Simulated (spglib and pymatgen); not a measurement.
This cell was written in a non-standard basis with a shifted origin.

```yaml
crystal:
  lattice:
    - [1.90558, 4.43947, 7.87349]
    - [-8.91800, 0.95301, 2.21203]
    - [4.63756, -6.18426, -5.05766]
  atoms:
    - { symbol: Dy, position: [0.63448, 0.46004, 0.60594] }
    - { symbol: Dy, position: [0.30004, 0.29116, 0.60262] }
    - { symbol: Dy, position: [0.13116, 0.46004, 0.10262] }
    - { symbol: Dy, position: [0.79672, 0.29116, 0.09930] }
    - { symbol: Dy, position: [0.30004, 0.79448, 0.10594] }
    - { symbol: Dy, position: [0.13116, 0.95672, 0.59930] }
    - { symbol: Sm, position: [0.63227, 0.95893, 0.10262] }
    - { symbol: Sm, position: [0.79893, 0.79227, 0.60262] }
```

Question: Determine the space group and list the independent atoms.

Answer: Hexagonal, point group 6/mmm, Pearson symbol hP8; the primitive cell holds 8 atoms. Sites, in one of the equivalent choices of origin:

Space group P6₃/mmc (No. 194); a = b = 7.334 Å, c = 5.617 Å, α = β = 90.00°, γ = 120.00°

```
atom  site  symmetry       x       y       z
----  ----  --------  ------  ------  ------
Sm      2d      -6m2  0.6667  0.3333  0.2500
Dy      6h       mm2  0.1656  0.3311  0.2500
```

Structure: Materials Project mp-972534, relaxed with DFT. Worked out with spglib and pymatgen to 0.01 Å.
